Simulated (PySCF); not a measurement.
Gas-phase reaction: 2 SiF₃ + 3 Cl₂ ⇌ 2 SiCl₃F + 2 F₂

Energies from PySCF, thermal terms from the rigid-rotor harmonic-oscillator model, ideal gas at 1 bar. † marks an energy on the PBE0/def2-TZVP geometry and frequencies. CCSD(T) freezes the core. Open shells (unrestricted): SiF₃ (multiplicity 2); the rest are closed-shell singlets. CCSD(T) isn't extrapolated to the basis-set limit; its ΔH°(298 K) is 77.1 kJ in def2-SVP and 184.0 kJ in def2-TZVPP. The harmonic model lacks anharmonicity and excited electronic states, which grow with temperature; levels with a mode under 35 cm⁻¹ are left out.

```json
[
 {"level": "BLYP/def2-TZVP†", "ΔE electronic, kJ": "243", "ΔH°(298 K), kJ": "247", "ΔS°(298 K), J/K": "-167", "ΔG°(1200 K), kJ": "437"},
 {"level": "CCSD(T)/def2-SVP†", "ΔE electronic, kJ": "73", "ΔH°(298 K), kJ": "77", "ΔS°(298 K), J/K": "-167", "ΔG°(1200 K), kJ": "268"},
 {"level": "HF/def2-TZVP†", "ΔE electronic, kJ": "357", "ΔH°(298 K), kJ": "360", "ΔS°(298 K), J/K": "-167", "ΔG°(1200 K), kJ": "551"},
 {"level": "PBE0/def2-SVP†", "ΔE electronic, kJ": "66", "ΔH°(298 K), kJ": "70", "ΔS°(298 K), J/K": "-167", "ΔG°(1200 K), kJ": "260"},
 {"level": "r2SCAN/def2-TZVP†", "ΔE electronic, kJ": "183", "ΔH°(298 K), kJ": "187", "ΔS°(298 K), J/K": "-167", "ΔG°(1200 K), kJ": "377"}
]
```
ΔH° is lowest at PBE0/def2-SVP† and highest at HF/def2-TZVP†. No reference value is set beside these.
